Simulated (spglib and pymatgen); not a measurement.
A powder of Ce5Sn3 is tetragonal.

Simulated powder pattern, Cu Kα, λ = 1.54184 Å (kinematic, ideal powder, no thermal factors, no anomalous dispersion; the 18 strongest lines at most, above 1 %, up to 2θ = 90°):

```tsv
2θ (°)	I/Imax (%)
30.31	24
31.03	100
33.99	77
39.52	6.0
39.71	12
43.40	5.9
45.33	6.5
45.50	5.4
48.84	6.2
49.32	18
53.24	9.4
53.85	8.6
62.50	7.7
63.06	13
63.47	10
65.23	5.4
66.70	13
67.37	5.5
```

Q: Assign Miller indices and find the cell.

A: Centring I, a = 8.339 Å, b = 8.339 Å, c = 13.620 Å, α = 90.00°, β = 90.00°, γ = 90.00°. Lines: 30.31° (220)+(114), 31.03° (213), 33.99° (310)+(204), 39.52° (321), 39.71° (006), 43.40° (314)+(400), 45.33° (411), 45.50° (206)+(402), 48.84° (420), 49.32° (413), 53.24° (316), 53.85° (334), 62.50° (336), 63.06° (514)+(440), 63.47° (523), 65.23° (318), 66.70° (219)+(417), 67.37° (600). The structure behind the pattern has space group I4/mcm (No. 140); the lines alone need not fix it.

Coordinates from mp-1105948 of the Materials Project (computed, not measured). Worked out with spglib and pymatgen to 0.01 Å.
